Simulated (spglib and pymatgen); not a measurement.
```cif
data_Y8Zn16
_chemical_formula_sum 'Y8 Zn16'
_space_group_name_H-M_alt 'Fd-3m :1'
_space_group_IT_number 227
_space_group_name_Hall 'F 4d 2 3 -1d'
_cell_length_a 7.67382
_cell_length_b 7.67382
_cell_length_c 7.67382
_cell_angle_alpha 90.000
_cell_angle_beta 90.000
_cell_angle_gamma 90.000
loop_
_atom_site_label
_atom_site_type_symbol
_atom_site_symmetry_multiplicity
_atom_site_Wyckoff_symbol
_atom_site_fract_x
_atom_site_fract_y
_atom_site_fract_z
_atom_site_occupancy
Y1 Y 8 a 0.00000 0.00000 0.00000 1
Zn1 Zn 16 d 0.62500 0.62500 0.62500 1
```

Question: List the strongest reflections for Mo Kα radiation (λ = 0.71073 Å).

Answer: Simulated powder pattern, Mo Kα, λ = 0.71073 Å (kinematic, ideal powder, no thermal factors, no anomalous dispersion; the 30 strongest lines at most, above 1 %, up to 2θ = 45°):

```
2θ (°)  d (Å)  I/Imax (%)          hkl
------  -----  ----------  -----------
15.05   2.713          34        (220)
17.67   2.314         100        (311)
18.46   2.215          33        (222)
21.35   1.918         2.2        (400)
26.23   1.566          15        (422)
27.85   1.477          35  (511)+(333)
30.37   1.357          30        (440)
34.06   1.213         6.4        (620)
35.36   1.170          12        (533)
35.78   1.157          12        (622)
40.55   1.025         7.3        (642)
41.67   0.999          20  (731)+(553)
43.49   0.959         4.2        (800)
```

Coordinates from mp-1072382 of the Materials Project (computed, not measured). Analysis: spglib and pymatgen, 0.01 Å.
